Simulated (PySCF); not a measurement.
Gas-phase reaction: 3 Si + 6 FO = 3 SiOF2 + O3

Energies from PySCF, thermal terms from the rigid-rotor harmonic-oscillator model, ideal gas at 1 bar. † marks an energy on the PBE0/def2-TZVP geometry and frequencies. MP2 and CCSD(T) freeze the core. Open shells (unrestricted): Si (multiplicity 3), FO (multiplicity 2); the rest are closed-shell singlets. Spin-orbit splitting is ignored; it lowers the true energy and changes the entropy of Si, FO. SiOF2: computed as isolated molecules; such fragments, hydroxides, amides, oligomers or adducts are transient or little studied in the gas. MP2 isn't extrapolated to the basis-set limit. CCSD(T) isn't extrapolated to the basis-set limit. Strong static correlation: O3. Warning, large T1 diagnostic: O3 (CCSD(T)/def2-TZVPP†).

| level | ΔH°(298 K), kJ |
|---|---|
| CCSD(T)/def2-TZVPP† | … |
| HF/def2-TZVP† | -3658 |
| MP2/def2-SVP† | … |
| PBE0/def2-QZVP† | -4358 |
| r2SCAN/def2-TZVP† | -4434 |
| LDA/def2-TZVP† | … |
| ωB97M-V/def2-TZVP† | -4450 |
| ωB97X-V/def2-TZVP† | … |

**Question.** Fill in the missing entries.

**Answer.** 
- CCSD(T)/def2-TZVPP†, ΔH°(298 K), kJ: -4454
- MP2/def2-SVP†, ΔH°(298 K), kJ: -4504
- LDA/def2-TZVP†, ΔH°(298 K), kJ: -4771
- ωB97X-V/def2-TZVP†, ΔH°(298 K), kJ: -4399
